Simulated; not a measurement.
Input and output of a relaxation of the atoms for Mo₃Si (Pmm2, 8 atoms in the cell).

Computed with PBE (plane waves, PAW).

The change in words: one atom moved by 0.15 angstrom; relax: default → atoms; relax.f_tol: default → 0.05 eV/Å. Reference geometry:
```
Mo3Si
1.0
    4.86555     0.00000     0.00000
    0.00000     4.86555     0.00000
    0.00000     0.00000     4.86555
Si Mo
2 6
Direct
  0.50000   0.50000   0.50000
  0.00000   0.00000   0.00000
  0.25000   0.00000   0.50000
  0.50000   0.25000   0.00000
  0.50000   0.75000   0.00000
  0.75000   0.00000   0.50000
  0.00000   0.50000   0.75000
  0.00000   0.50000   0.25000
```

Reference input (self-consistent single point, DFT, PBE, plane waves, default PAW files): basis.ecutwfc = 30.9 Ry; kpoints.mp_grid.grid = 7 7 7; hamiltonian.xc = pbe; hamiltonian.pseudopotentials = {kind: paw} (the program's default PAW files); scf.occupations.method = fermi_dirac; scf.occupations.width = 0.0073 Ry. This run's input differs from it in these lines:

```diff
@@ -6,3 +6,3 @@
   atoms:
-    - { symbol: Si, position: [0.500000, 0.500000, 0.500000] }
+    - { symbol: Si, position: [0.500000, 0.500000, 0.530829] }
     - { symbol: Si, position: [0.000000, 0.000000, 0.000000] }
@@ -23,2 +23,4 @@
   occupations: { method: fermi_dirac, width: 0.0073 Ry }
+relax:
+  f_tol: 0.05
 output:
```

The program printed (abridged):

```
   [... SCF lines of the steps left out ...]
relax step   1: F+E_penalty+E_count = -31010.21117365 eV  Δ(F+E_penalty+E_count) = +0.000e0 eV  max|allowed force component| = 1.562e0 eV/Å  Δτ_max = 0.0000 Å  (6 SCF iters, dr2 threshold 6.25e-5 eV, accepted)
relax step   2: F+E_penalty+E_count = -31010.32273021 eV  Δ(F+E_penalty+E_count) = -1.116e-1 eV  max|allowed force component| = 1.358e-1 eV/Å  Δτ_max = 0.1210 Å  (6 SCF iters, dr2 threshold 1.00e-4 eV, accepted)
relax step   3: F+E_penalty+E_count = -31010.32651783 eV  Δ(F+E_penalty+E_count) = -3.788e-3 eV  max|allowed force component| = 2.138e-3 eV/Å  Δτ_max = 0.0143 Å  (6 SCF iters, accepted)
the relaxation is at rest under the 4 symmetry operations that the run kept from its start: a minimum is not shown …
Free energy (F): -31010.326518 eV
Internal energy: -31010.212872 eV  (E = F + TS)
E sigma→0 (E₀):  -31010.269695 eV
Entropy (-TS):   -0.113646 eV (-14.206 meV/atom)
Fermi energy:    20.078958 eV
--- Forces (eV/Å), atoms counted from 1 ---
  atom   1  Si     0.00000000     0.00000000    -0.00085343
  atom   2  Si     0.00000000     0.00000000    -0.00114870
  atom   3  Mo     0.00213770     0.00000000    -0.00091851
  atom   4  Mo     0.00000000     0.00148099     0.00176917
  atom   5  Mo     0.00000000    -0.00148099     0.00176917
   [... lines left out ...]
    - { symbol: Mo, position: [0.24998632665523104, 0.0, 0.5038676893754974] }
    - { symbol: Mo, position: [0.5, 0.24999026193383372, 0.0038285954064593316] }
    - { symbol: Mo, position: [0.5, 0.7500097380661663, 0.0038285954064593316] }
    - { symbol: Mo, position: [0.7500136733447691, 0.0, 0.5038676893754974] }
    - { symbol: Mo, position: [0.0, 0.5, 0.7538503901879806] }
    - { symbol: Mo, position: [0.0, 0.5, 0.2538459443006764] }
```

The run converged.  The full log also holds: “iter 4 did not close the SCF: its close was put off for the readings that it lacked (scf_convergence_deferred on its scf_iter line)”. The full log also holds: “iter 4 did not close the SCF: its close was put off for the readings that it lacked (scf_convergence_deferred on its scf_iter line)”.

Summary of the result:
* **Free energy E − TS (on the zero of these files)**: -31010.3265 eV
* **Fermi level (on the code's own zero)**: 20.08 eV
* **Pressure**: 6.41 GPa
* **Largest force (vector length)**: 0.002 eV/Å
* **Relaxation steps**: 3

The starting cell has typed, rounded lattice constants, without a prior relaxation at this level. Its lattice was rescaled by up to half a per cent. For this run, on top of that: one atom moved by 0.15 angstrom. Spin polarisation is off. The relaxation keeps the symmetry of its start, so its end need not be a minimum. The program's pressure includes its estimate of the finite-basis (Pulay) stress.

Cost on one core of a shared machine: roughly 80 s.

Keys are those of the program.
